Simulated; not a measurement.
Molecule: C6H11 (charge 0, doublet). It need not be the lowest isomer of its formula. 
Geometry from a B3LYP-D3(BJ)/def2-TZVP optimisation:
```xyz
17

C      2.0264    -0.8890     0.3675
C      0.6091    -0.4768     0.4579
C     -0.2711    -0.9119    -0.7403
C     -1.5480    -0.0702    -0.5972
C     -1.1096     1.2380     0.1155
C      0.3805     1.0500     0.4622
H      2.6616    -0.4691    -0.4031
H      2.4443    -1.6567     1.0028
H      0.1632    -0.8968     1.3663
H      0.2541    -0.6625    -1.6668
H     -0.4601    -1.9857    -0.7510
H     -2.0205     0.1201    -1.5614
H     -2.2792    -0.6042     0.0125
H     -1.2626     2.1157    -0.5132
H     -1.6986     1.3946     1.0203
H      1.0124     1.4966    -0.3108
H      0.6613     1.5078     1.4110
```
Charge 0, spin multiplicity 2.

Property: atomisation energy (electronic, to ground-state atoms), in kJ/mol. Valence correlation only, unless marked. Open shells are spin-unrestricted. Spin-orbit coupling is left out. Non-relativistic. The coupled-cluster limit lacks core correlation, which all-electron functionals hold. Basis-set limits of correlation are two-point, X^-3; Hartree-Fock from the larger set. [CCSD(T)-MP2]/basis is that difference in the basis named.

```json
[
 {"level": "revPBE-D4/def2-TZVPD", "program": "unnamed code + dftd4", "atomisation energy (kJ/mol)": "6912.6"},
 {"level": "PBE0-D4/def2-TZVPD", "program": "unnamed code + dftd4", "atomisation energy (kJ/mol)": "6984.4"},
 {"level": "r2SCANh-D4/def2-TZVPD", "program": "unnamed code + dftd4", "atomisation energy (kJ/mol)": "6914.7"},
 {"level": "r2SCAN0-D4/def2-TZVPD", "program": "unnamed code + dftd4", "atomisation energy (kJ/mol)": "6883.8"},
 {"level": "HSE06-D4/def2-TZVPD", "program": "unnamed code + dftd4", "atomisation energy (kJ/mol)": "6988.4"},
 {"level": "HSE06/def2-TZVPD", "program": "unnamed code", "atomisation energy (kJ/mol)": "6960.9"},
 {"level": "B2PLYP-D3(BJ)/def2-TZVPD", "program": "unnamed code + dftd3", "atomisation energy (kJ/mol)": "6846.3"}
]
```

### Question
Predict the RI-MP2/CBS(cc-pVTZ,cc-pVQZ)+[CCSD(T)-MP2]/cc-pVTZ result.

### Answer
6903.1 kJ/mol
